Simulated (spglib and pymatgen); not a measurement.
Space group R-3m, hexagonal axes (No. 166); a = 4.080 Å, b = 4.080 Å, c = 22.968 Å, α = 90.00°, β = 90.00°, γ = 120.00°

```json
[
 {"atom": "Rb", "site": "3a", "symmetry": "-3m", "x": "0.0000", "y": "0.0000", "z": "0.0000"},
 {"atom": "Tb", "site": "3b", "symmetry": "-3m", "x": "0.0000", "y": "0.0000", "z": "0.5000"},
 {"atom": "S", "site": "6c", "symmetry": "3m", "x": "0.0000", "y": "0.0000", "z": "0.2310"}
]
```

All Tb atoms are moved by 0.15 Å along [001], the rest is kept.

Question: Which space group has the crystal after this change?

Answer: Trigonal, point group 3m (order 6, from 12), Pearson symbol hR4. Geometry alone; nothing is said of energy. Sites in one of the equivalent settings:

Space group R3m, hexagonal axes (No. 160); a = 4.080 Å, b = 4.080 Å, c = 22.968 Å, α = 90.00°, β = 90.00°, γ = 120.00°

```
atom  site  symmetry       x       y       z
----  ----  --------  ------  ------  ------
Rb      3a        3m  0.0000  0.0000  0.0000
Tb      3a        3m  0.0000  0.0000  0.5065
S       3a        3m  0.0000  0.0000  0.2310
S       3a        3m  0.0000  0.0000  0.7690
```

Structure: Materials Project mp-9365, relaxed with DFT. (spglib and pymatgen; tolerance 0.01 Å.)
